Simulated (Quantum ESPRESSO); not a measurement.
**Convergence study of the plane-wave cutoff for TiN (I4mm, 2 atoms in the cell)**

```yaml
crystal:
  lattice:
    - [0.00000, 2.13060, 2.13060]
    - [2.13060, 0.00000, 2.13060]
    - [2.13060, 2.13060, 0.00000]
  atoms:
    - { symbol: Ti, position: [0.01173, 0.01173, 0.98827] }
    - { symbol: N, position: [0.50000, 0.50000, 0.50000] }
```

Method: PBEsol, PseudoDojo standard norm-conserving (PBESOL) pseudopotentials (plane waves; Quantum ESPRESSO).

Base settings: ecutwfc = 85 Ry; occupations = smearing; smearing = fermi-dirac; degauss = 0.0073499 Ry; potentials = {Ti: Ti.upf, N: N.upf}; K_POINTS = automatic 6 6 6 0 0 0; conv_thr = 1e-10 Ry; mixing_beta = 0.7.

The second cell is the first with its lattice scaled by 0.98.

The mesh stays at the base's, so the ladder's end is converged at best in this setting alone.

Only quantities that move along the ladder and can be compared are tabulated.

The count of work is k-points × plane waves × bands × iterations; it is no time. 

The starting cell has typed, rounded lattice constants, without a prior relaxation at this level. Its lattice was rescaled by up to half a per cent. One atom was moved a little off its site on purpose. Spin polarisation is off; with an odd number of electrons in the cell that forces a metal, and a magnetic state may lie lower. In the base run, with a pressure of about -11 GPa the cell is away from its equilibrium volume at this level. Without a gap this mesh is coarse (it stands for a supercell whose shortest vector is 18 Å).

```csv
ecutwfc,free energy less the last step's (meV/atom),energy of the compressed cell less the first (meV/atom),pressure (GPa),largest difference of a force vector from the last step's (eV/Å),count of work / last
30 Ry,6360.55,-52.91,-262.22,0.112,0.045
34 Ry,4002.96,13.91,-193.49,0.194,0.064
38 Ry,2376.35,-8.18,-139.71,0.023,0.070
42 Ry,1403.16,-22.32,-100.43,0.173,0.087
47 Ry,673.77,-0.70,-64.09,0.099,0.12
51 Ry,366.89,-16.36,-44.87,0.008,0.13
59 Ry,95.15,-8.76,-22.86,0.016,0.16
68 Ry,12.09,-8.17,-12.90,0.004,0.19
76 Ry,1.93,-8.65,-11.06,0.000,0.21
85 Ry,0.78,-8.55,-10.73,0.000,0.25
94 Ry,0.68,-8.55,-10.73,0.000,0.29
102 Ry,0.56,-8.56,-10.73,0.000,0.35
115 Ry,0.44,-8.55,-10.72,0.000,0.39
128 Ry,0.37,-8.56,-10.73,0.000,0.46
149 Ry,0.24,-8.56,-10.73,0.000,0.57
170 Ry,0.13,-8.56,-10.73,0.000,0.76
204 Ry,0.00,-8.56,-10.73,0.000,1.0
```

Coarsest ecutwfc that holds the energy of the compressed cell less the first within 2 meV/atom of the last step, with all finer ones: 59 Ry, at 0.16 of the last step's count of work; the step before is off by 7.8 meV/atom.

Coarsest ecutwfc that holds the free energy within 5 meV/atom of the last step, with all finer ones: 76 Ry, at 0.21 of the last step's count of work; the step before is off by 12 meV/atom.

Coarsest ecutwfc that holds the pressure within 0.5 GPa of the last step, with all finer ones: 76 Ry, at 0.21 of the last step's count of work; the step before is off by 2.2 GPa.

The energy difference between the two cells stays within 1 meV/atom of the last step's from 59 Ry on, the total only from 85 Ry on: much of the error is common to both cells and cancels.

At the lowest cutoff the pressure lies 251 GPa under the last step's, the usual sign of Pulay stress in an incomplete plane-wave basis.
